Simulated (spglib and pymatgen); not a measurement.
## Cd4TeSe3 in Pmm2

Space group Pmm2 (No. 25); a = 4.4694 Å, b = 8.9615 Å, c = 6.2681 Å, α = β = γ = 90.00°

| atom | site | symmetry | x | y | z |
|---|---|---|---|---|---|
| Cd | 2g | m.. | 0.0000 | 0.2383 | 0.0082 |
| Cd | 1c | mm2 | 0.5000 | 0.0000 | 0.5045 |
| Cd | 1d | mm2 | 0.5000 | 0.5000 | 0.4779 |
| Te | 1b | mm2 | 0.0000 | 0.5000 | 0.7529 |
| Se | 2h | m.. | 0.5000 | 0.2432 | 0.2501 |
| Se | 1a | mm2 | 0.0000 | 0.0000 | 0.7481 |

Question: Expand the sites to the full conventional cell.

Answer: 8 atoms, in fractional coordinates:

```json
[
 {"atom": "Cd", "x": "0.0000", "y": "0.2383", "z": "0.0082"},
 {"atom": "Cd", "x": "0.0000", "y": "0.7617", "z": "0.0082"},
 {"atom": "Cd", "x": "0.5000", "y": "0.0000", "z": "0.5045"},
 {"atom": "Cd", "x": "0.5000", "y": "0.5000", "z": "0.4779"},
 {"atom": "Te", "x": "0.0000", "y": "0.5000", "z": "0.7529"},
 {"atom": "Se", "x": "0.5000", "y": "0.2432", "z": "0.2500"},
 {"atom": "Se", "x": "0.5000", "y": "0.7568", "z": "0.2500"},
 {"atom": "Se", "x": "0.0000", "y": "0.0000", "z": "0.7481"}
]
```

Coordinates from mp-1226768 of the Materials Project (computed, not measured). By spglib and pymatgen, symprec 0.01 Å.
